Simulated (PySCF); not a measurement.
Gas-phase reaction: CuH + Br2 ⇌ CuBr + HBr

Computed with PySCF and rigid-rotor harmonic-oscillator thermochemistry at 1 bar. † marks an energy on the PBE0/def2-TZVP geometry and frequencies; other levels use their own. All species are closed-shell singlets. Br, Cu: all electrons, no relativistic terms.

PBE0/def2-TZVP gives ΔH°(298 K) = -234 kJ.

Problem. What do PBE/def2-TZVP†, M06-2X/def2-TZVP†, BLYP/def2-TZVP† give?

Solution. PBE/def2-TZVP†: -204 kJ; M06-2X/def2-TZVP†: -258 kJ; BLYP/def2-TZVP†: -196 kJ. For scale, ΔH°(298 K) is -234 kJ at this level, -237 kJ at ωB97M-V/def2-TZVP†, and runs from -331 to -49 kJ over the 20 levels computed († marks an energy on the PBE0/def2-TZVP geometry).
